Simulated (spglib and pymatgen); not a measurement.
An unreduced description of a crystal follows.

```yaml
crystal:
  lattice:
    - [-2.98121, 5.16360, 14.60820]
    - [5.96241, 0.00000, 14.60820]
    - [5.96241, 0.00000, 0.00000]
  atoms:
    - { symbol: Ba, position: [0.56005, 0.24949, 0.85838] }
    - { symbol: Ba, position: [0.89338, 0.25006, 0.52448] }
    - { symbol: Ba, position: [0.22671, 0.75062, 0.69058] }
    - { symbol: Ba, position: [0.89338, 0.75006, 0.02448] }
    - { symbol: Ba, position: [0.56005, 0.91729, 0.19058] }
    - { symbol: Ba, position: [0.22671, 0.08282, 0.35838] }
    - { symbol: Ir, position: [0.22671, 0.50422, 0.93698] }
    - { symbol: Ir, position: [0.56005, 0.67089, 0.43698] }
    - { symbol: Ir, position: [0.22671, 0.32922, 0.11198] }
    - { symbol: Ir, position: [0.56005, 0.49589, 0.61198] }
    - { symbol: Na, position: [0.89338, 0.50006, 0.27448] }
    - { symbol: Na, position: [0.89338, 0.00006, 0.77448] }
    - { symbol: O, position: [0.87278, 0.27066, 0.99358] }
    - { symbol: O, position: [0.53378, 0.94886, 0.64588] }
    - { symbol: O, position: [0.40368, 0.73976, 0.52448] }
    - { symbol: O, position: [0.25298, 0.72966, 0.22468] }
    - { symbol: O, position: [0.07318, 0.40946, 0.72468] }
    - { symbol: O, position: [0.71358, 0.26906, 0.68528] }
    - { symbol: O, position: [0.07318, 0.73106, 0.40308] }
    - { symbol: O, position: [0.71358, 0.59066, 0.82428] }
    - { symbol: O, position: [0.07318, 0.73106, 0.86368] }
    - { symbol: O, position: [0.07318, 0.40946, 0.18528] }
    - { symbol: O, position: [0.38308, 0.26036, 0.02448] }
    - { symbol: O, position: [0.91398, 0.72946, 0.55538] }
    - { symbol: O, position: [0.25298, 0.05126, 0.90308] }
    - { symbol: O, position: [0.53378, 0.27046, 0.32428] }
    - { symbol: O, position: [0.71358, 0.26906, 0.14588] }
    - { symbol: O, position: [0.71358, 0.59066, 0.36368] }
    - { symbol: O, position: [0.38308, 0.26036, 0.49358] }
    - { symbol: O, position: [0.40368, 0.73976, 0.05538] }
```

### Question
Determine the space group and list the independent atoms.

### Answer
Hexagonal, point group 6/mmm, Pearson symbol hP30; the primitive cell holds 30 atoms. Sites, in one of the equivalent choices of origin:

Space group P6₃/mmc (No. 194); a = b = 5.9624 Å, c = 14.6082 Å, α = β = 90.00°, γ = 120.00°

```tsv
atom	site	symmetry	x	y	z
Na	2a	-3m.	0.0000	0.0000	0.0000
Ba	4f	3m.	0.6667	0.3333	0.0839
Ba	2b	-6m2	0.0000	0.0000	0.2500
Ir	4f	3m.	0.3333	0.6667	0.1625
O	12k	.m.	0.1798	0.3596	0.0892
O	6h	mm2	0.0206	0.5103	0.2500
```

The structure is the DFT-relaxed one (GGA, GGA+U or r2SCAN) of Materials Project entry mp-21876. Analysis: spglib and pymatgen, 0.01 Å.
